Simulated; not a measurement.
Band structure of Al₂Cu (P1, 3 atoms in the cell).

```yaml
crystal:
  lattice:
    - [4.10518, 0.00000, 0.00000]
    - [0.00000, 4.10518, 0.00000]
    - [0.00000, 0.00000, 2.89131]
  atoms:
    - { symbol: Al, position: [0.51385, 0.00099, 0.48325] }
    - { symbol: Al, position: [0.97680, 0.52051, 0.50282] }
    - { symbol: Cu, position: [0.00935, 0.97850, 0.01393] }
```

Level of theory: LDA (PW92), PAW files made with PBE (plane waves).

Settings: kpoints.mp_grid.grid = 7 7 10; hamiltonian.xc = lda; hamiltonian.pseudopotentials = {kind: paw} (an earlier, softer set of the program's PAW files); scf.occupations.method = gaussian; scf.occupations.width = 0.1 eV; kpoints.band_path.npoints = 8.

The starting cell comes from a database of computed structures (which also holds hypothetical and non-ambient phases and stackings), without a prior relaxation at this level. Its atoms were displaced at random from the sites of space group no. 123. Spin polarisation is off.

Levels in eV from the Fermi level, bands 10 to 16:
```tsv
point	10	11	12	13	14	15	16
Γ	-4.01	-2.27	-2.23	-0.06	0.90	5.94	6.16
X	-4.07	-4.01	-1.01	1.43	1.95	2.12	7.28
M	-4.15	-4.06	-4.03	-2.33	8.54	8.64	9.05
Z	-4.03	-2.97	2.32	2.44	2.56	2.87	3.07
R	-4.09	-2.91	-2.41	-1.66	3.71	3.93	4.52
A	-3.35	-2.23	-2.11	-0.89	-0.81	-0.08	0.07
```

Bands cross the Fermi level along this path, so the cell is metallic at this level.

Keys are those of the program.
